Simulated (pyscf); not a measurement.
Optimised with ωB97X-D3(BJ)/def2-SVP in PySCF.

Problem. Estimate by transition-state theory (the high-pressure limit) the rate constant of `[CH3][C]([CH3])([CH3])[O][B]([OH])[OH]` → `[OH][B]([OH])[OH]` + `[CH2]=[C]([CH3])[CH3]` (singlet surface; C–O, C–H broken, H–O formed) at 900 K, with ωB97M-D3(BJ)/def2-TZVP energies (ideal gas, 1 atm, RRHO with modes under 100 cm⁻¹ raised to 100, one conformer, R ln 2 for chiral ones without a mode under 150 cm⁻¹; no tunnelling).

Solution. The electronic barrier is 63.5 kcal/mol and the thermal terms add -6.7, so ΔG‡ = 56.9 kcal/mol. With k_BT/h = 1.88e+13 s⁻¹ and RT = 1.788 kcal/mol, k = 2.9e-01 s⁻¹, a half-life of 2.4e+00 s through this channel alone. Wigner's tunnelling factor for 1539i cm⁻¹ would be 1.25. A shift of 1 kcal/mol in the barrier changes k by a factor 1.7. On the product side the descent ends in a complex (not fully relaxed), 5.5 kcal/mol under the separated species and 53.1 kcal/mol under the saddle at ωB97X-D3(BJ)/def2-TZVP. At ωB97X-D3(BJ)/def2-TZVP the barrier from the zero used here is 66.1 kcal/mol. One saddle was located; it need not be the lowest between these sides.
